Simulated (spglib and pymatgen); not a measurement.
```
Ba2CePtO6
1.0
    0.00000     4.25675     4.25675
    4.25675     0.00000     4.25675
    4.25675     4.25675     0.00000
Ba Ce Pt O
2 1 1 6
Direct
  0.75000   0.75000   0.75000
  0.25000   0.25000   0.25000
  0.50000   0.50000   0.50000
  0.00000   0.00000   0.00000
  0.76050   0.76050   0.23950
  0.23950   0.23950   0.76050
  0.23950   0.76050   0.76050
  0.76050   0.23950   0.23950
  0.76050   0.23950   0.76050
  0.23950   0.76050   0.23950
```

Q: Give the reciprocal lattice vectors (with 2π) and the volume of the Brillouin zone.

A: rows in 1/Å:
```
-0.7380   0.7380   0.7380
 0.7380  -0.7380   0.7380
 0.7380   0.7380  -0.7380
```

Zone volume 1.608 Å⁻³.

Q: How many irreducible k-points remain of a Γ-centred 7×7×7 mesh, with time reversal?

A: 20 of 343.

Coordinates from mp-21879 of the Materials Project (computed, not measured). Analysis: spglib and pymatgen, 0.01 Å.
